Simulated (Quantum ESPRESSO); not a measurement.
Checking a run of Quantum ESPRESSO on In (I4/mmm, 1 atom in the cell). The aim is a self-consistent single point with DFT, PBE, plane waves, GBRV 1.5 ultrasoft (PBE) pseudopotentials.

Cell that was meant: a = 3.3669 Å, b = 3.3669 Å, c = 3.3669 Å, α = 85.51°, β = 57.37°, γ = 57.37°.

Part of the input:

```fortran
    ecutrho = 200,
    occupations = 'smearing',
    smearing = 'gauss',
    degauss = 0.05,
/
&electrons
    conv_thr = 1.0e-11,
```

Output (repeated stretches shortened):

```
     G-vector sticks info
     --------------------
     sticks:   dense  smooth     PW     G-vecs:    dense   smooth      PW
   [... lines left out ...]
        k(    1) = (   0.0000000   0.0000000   0.0000000), wk =   0.0002916
        k(    2) = (  -0.0526316   0.0000000   0.0344079), wk =   0.0023327
        k(    3) = (  -0.1052632   0.0000000   0.0688158), wk =   0.0023327
   [... 547 lines left out ...]

     Dense  grid:     8345 G-vectors     FFT dimensions: (  30,  30,  30)

     Smooth grid:     5963 G-vectors     FFT dimensions: (  25,  25,  25)

     Initial potential from superposition of free atoms

     starting charge      11.5000, renormalised to      13.0000
     Self-consistent Calculation

     iteration #  1     ecut=    40.00 Ry     beta= 0.70

---- Real-time Memory Report at c_bands before calling an iterative solver
           119 MiB given to the printing process from OS
            82 MiB allocation reported by mallinfo(arena+hblkhd)
------------------

     total energy              =    -131.46228936 Ry
     estimated scf accuracy    <       4.21178047 Ry

     iteration #  2     ecut=    40.00 Ry     beta= 0.70

---- Real-time Memory Report at c_bands before calling an iterative solver
   [... lines left out ...]

     convergence has been achieved in  10 iterations

     Forces acting on atoms (cartesian axes, Ry/au):

     atom    1 type  1   force =     0.00000000    0.00000000    0.00000000

     Total force =     0.000000     Total SCF correction =     0.000000

          total   stress  (Ry/bohr**3)                   (kbar)     P=       17.26
   0.00012230   0.00000000  -0.00000000           17.99        0.00       -0.00
  -0.00000000   0.00012230  -0.00000000           -0.00       17.99       -0.00
   0.00000000  -0.00000000   0.00010741            0.00       -0.00       15.80

   JOB DONE.
```

Task: Can these results be used? Check the input.

Result: The run is not sound. The fault is an energy in the wrong unit. A bare number is read in the key's own unit, and eV, Ry (13.6 eV) and Ha (27.2 eV) lie far apart, so the setting ends up far from the one that was meant. To fix it, convert the value to the unit that the key expects. The run converged in 10 iterations without an error; against the sound input the free energy goes down by 51.9 meV/atom and the pressure goes from 1.45 to 1.73 GPa.

An input that runs soundly differs in these lines (not the only fix; some lines may just follow from the change or write a value another way):
```diff
-    degauss = 0.05,
+    degauss = 0.0036749,
```

With that input, the run converged in 10 iterations: free energy E − TS -1816.0182 eV; Fermi level (on the code's own zero) 10.43 eV; pressure 1.45 GPa (DFT, PBE, plane waves, GBRV 1.5 ultrasoft (PBE) pseudopotentials).

On the sound input: the starting cell comes from a database of computed structures (which also holds hypothetical and non-ambient phases and stackings), without a prior relaxation at this level. Its lattice was rescaled by a random factor within 2.5 % of one.
